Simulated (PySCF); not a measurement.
Gas-phase reaction: 2 SiCl2F2 = SiF2 + SiCl3F + ClF

Computed with PySCF (xtb for GFN2) and rigid-rotor harmonic-oscillator thermochemistry at 1 bar. † marks an energy on the PBE0/def2-TZVP geometry and frequencies; other levels use their own. MP2 freezes the core. All species are closed-shell singlets. MP2 isn't extrapolated to the basis-set limit; its ΔH°(298 K) is 691.4 kJ in def2-SVP and 713.6 kJ in def2-TZVPP. The harmonic model lacks anharmonicity and excited electronic states, which grow with temperature; levels with a mode under 35 cm⁻¹ are left out.

ΔH° and ΔS° at 298 K: BLYP/def2-TZVP† 604 kJ, 160 J/K; GFN2-xTB 526 kJ, 151 J/K; MP2/def2-TZVPP† 714 kJ, 160 J/K; PBE/def2-TZVP† 631 kJ, 160 J/K; PBE0/def2-QZVP† 670 kJ, 160 J/K.

### Question
With the heat capacities included, give log10 K (1 bar) at 600, 800, 1000, 1600, 2500 K from BLYP/def2-TZVP†, GFN2-xTB, MP2/def2-TZVPP†, PBE/def2-TZVP†, PBE0/def2-QZVP†.

### Answer
```tsv
T (K)	BLYP/def2-TZVP†	GFN2-xTB	MP2/def2-TZVPP†	PBE/def2-TZVP†	PBE0/def2-QZVP†
600	-44.2	-38.0	-53.8	-46.6	-50.0
800	-31.1	-26.6	-38.3	-32.9	-35.5
1000	-23.3	-19.8	-29.1	-24.7	-26.8
1600	-11.7	-9.6	-15.3	-12.5	-13.8
2500	-4.8	-3.7	-7.1	-5.3	-6.2
```
